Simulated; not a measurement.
# What a tighter setting buys: basis.ecutwfc, KTaO₃ (P1, 5 atoms in the cell)

```yaml
crystal:
  lattice:
    - [3.99488, 0.00000, 0.00000]
    - [0.00000, 3.99488, 0.00000]
    - [0.00000, 0.00000, 3.99488]
  atoms:
    - { symbol: K, position: [0.49867, 0.50232, 0.50030] }
    - { symbol: Ta, position: [0.99991, 0.99534, 0.00301] }
    - { symbol: O, position: [0.00007, 0.50047, 0.99383] }
    - { symbol: O, position: [0.49555, 0.99636, 0.00923] }
    - { symbol: O, position: [0.00579, 0.00551, 0.49362] }
```

Method: PBEsol, PAW files made with PBE (plane waves).

Base settings: basis.ecutwfc = 420 eV; kpoints.mp_grid.grid = 4 4 4; kpoints.mp_grid.shift = 0.5 0.5 0.5; hamiltonian.xc = pbesol; hamiltonian.pseudopotentials = {kind: paw} (the program's default PAW files); scf.occupations.method = fixed.

Misses are taken against the tightest run, 840 eV, which need not be fully converged itself. The energy is the free energy per atom.

The count of work is k-points × plane waves × bands × iterations; it is no time, and leaves out set-up, grids and terms that scale otherwise. 

The program's pressure holds its estimate of the finite-basis (Pulay) stress, which hides part of the cutoff error; the uncorrected pressure shows it.

The starting cell comes from a database of computed structures (which also holds hypothetical and non-ambient phases and stackings), without a prior relaxation at this level. Its atoms were displaced at random from the sites of space group no. 221. The program's pressure includes its estimate of the finite-basis (Pulay) stress.

The runs (basis.ecutwfc): 170 eV | 210 eV | 250 eV | 295 eV | 335 eV | 380 eV | 420 eV | 485 eV | 545 eV | 630 eV | 735 eV | 840 eV.

**Question.** Which is the coarsest setting among those run that, with all tighter ones, holds the energy within 20 meV/atom of the reference, and what does it save?

**Answer.** 380 eV, off by 12 meV/atom; it needs 0.29 of the reference's count of work.

**Question.** Which is the coarsest setting among those run that, with all tighter ones, holds the energy within 1 meV/atom of the reference, and what does it save?

**Answer.** 485 eV, off by 0.61 meV/atom; it needs 0.43 of the reference's count of work.

**Question.** What does the step from 335 eV to 630 eV buy?

**Answer.** It takes the miss in the energy from 68 to 0.25 meV/atom, for 2.6 times the count of work.

```
basis.ecutwfc  energy less reference (meV/atom)  pressure less reference (GPa)  largest difference in the force on any atom (eV/Å)  uncorrected pressure less reference (GPa)  count of work / reference
-------------  --------------------------------  -----------------------------  --------------------------------------------------  -----------------------------------------  -------------------------
170 eV                                  8681.22                          25.10                                               0.542                                    -307.28                      0.095
210 eV                                  2870.42                           4.87                                               0.357                                    -138.55                       0.14
250 eV                                   944.66                          -3.11                                               0.020                                     -58.29                       0.16
295 eV                                   249.73                          -0.97                                               0.039                                     -19.78                       0.21
335 eV                                    67.68                           0.05                                               0.004                                      -6.63                       0.25
380 eV                                    12.35                           0.00                                               0.002                                      -1.53                       0.29
420 eV                                     2.57                           0.00                                               0.001                                      -0.33                       0.31
485 eV                                     0.61                           0.01                                               0.000                                       0.01                       0.43
545 eV                                     0.47                           0.00                                               0.000                                       0.00                       0.51
630 eV                                     0.25                           0.00                                               0.000                                       0.01                       0.64
735 eV                                     0.17                           0.00                                               0.000                                       0.01                       0.81
840 eV                                     0.00                           0.00                                               0.000                                       0.00                        1.0
```

Keys are those of the program.
